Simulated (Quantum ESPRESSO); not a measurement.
**Rb₃SbBr₆: field gradients at the nuclei**

```yaml
crystal:
  lattice:
    - [0.00000, 6.07186, 6.07186]
    - [6.07186, 0.00000, 6.07186]
    - [6.07186, 6.07186, 0.00000]
  atoms:
    - { symbol: Rb, position: [0.75000, 0.75000, 0.75000] }
    - { symbol: Rb, position: [0.25000, 0.25000, 0.25000] }
    - { symbol: Rb, position: [0.50000, 0.50000, 0.50000] }
    - { symbol: Sb, position: [0.00000, 0.00000, 0.00000] }
    - { symbol: Br, position: [0.76840, 0.23160, 0.23160] }
    - { symbol: Br, position: [0.23160, 0.76840, 0.76840] }
    - { symbol: Br, position: [0.23160, 0.76840, 0.23160] }
    - { symbol: Br, position: [0.76840, 0.23160, 0.76840] }
    - { symbol: Br, position: [0.23160, 0.23160, 0.76840] }
    - { symbol: Br, position: [0.76840, 0.76840, 0.23160] }
```
Geometry: a computed entry of the Materials Project; it was not checked against measured cells. It is Rb3SbBr6 in Fm-3m; whether this form has been observed was not checked. Stability against distortions was not tested.

Principal values are ordered |Vxx| ≤ |Vyy| ≤ |Vzz|, η = (Vxx − Vyy)/Vzz, and C_Q = eQVzz/h is given by its size. Cores are frozen. Against all-electron runs on small test molecules, this scheme's |Vzz| missed by −5 % on Br.

Quadrupole moments taken as inputs (sizes, barn, from the tables of PySCF and pymatgen): ⁸⁵Rb 0.276, ¹²¹Sb 0.543, ⁷⁹Br 0.313.

Task: What do the calculations give at each independent site (field gradients by PBE PAW (JTH datasets; density from pw.x of a modified build of Quantum ESPRESSO, gradients reconstructed from it by a script), 20 Ha, k-mesh 3×3×3 through Γ)?

Result: 
```csv
site,site symmetry,Vzz (a.u.),η_Q,∣C_Q∣ (MHz)
"Rb1 (atoms 1, 2)",-43m,0,–,0 (⁸⁵Rb)
Rb2 (atom 3),m-3m,0,–,0 (⁸⁵Rb)
Sb (atom 4),m-3m,0,–,0 (¹²¹Sb)
"Br (atoms 5, 6, 7, 8, 9, 10)",4mm,2.232,0.00,164 (⁷⁹Br)
```
